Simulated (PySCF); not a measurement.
Gas-phase reaction: 2 C₃H₈ + C₂H₄ = 2 C₄H₁₀ (isobutane)

Method: PySCF energies plus ideal-gas RRHO corrections (1 bar). Table values come from the NASA 1993 polynomials. † marks an energy on the PBE0/def2-TZVP geometry and frequencies; other levels use their own. MP2 and CCSD(T) freeze the core. 6-31G* has spherical d functions here. All species are closed-shell singlets. MP2 isn't extrapolated to the basis-set limit; its ΔH°(298 K) is -131.9 kJ in def2-SVP and -124.2 kJ in def2-TZVPP. CCSD(T) isn't extrapolated to the basis-set limit. The harmonic model lacks anharmonicity and excited electronic states, which grow with temperature; levels with a mode under 35 cm⁻¹ are left out. Internal rotation in C₃H₈, C₄H₁₀ (isobutane) is treated as a harmonic vibration of one conformer, which makes the entropy rough.

```csv
level,"ΔH°(298 K), kJ",minus table,"ΔG°(2000 K), kJ"
table,-113.1,-,202.3
BLYP/def2-TZVP†,-63.2,49.9,254.9
CCSD(T)/def2-SVP†,-117.8,-4.7,200.2
HF/6-31G*,-92.3,20.8,233.4
HF/def2-TZVP†,-75.0,38.1,243.0
MP2/def2-TZVPP†,-124.2,-11.1,193.8
PBE/def2-SVP,-116.2,-3.1,203.1
PBE/def2-TZVP†,-101.8,11.3,216.2
PBE0/def2-SVP†,-127.3,-14.2,190.7
LDA/def2-TZVP†,-155.8,-42.7,162.2
ωB97M-V/def2-TZVP†,-113.6,-0.5,204.4
```
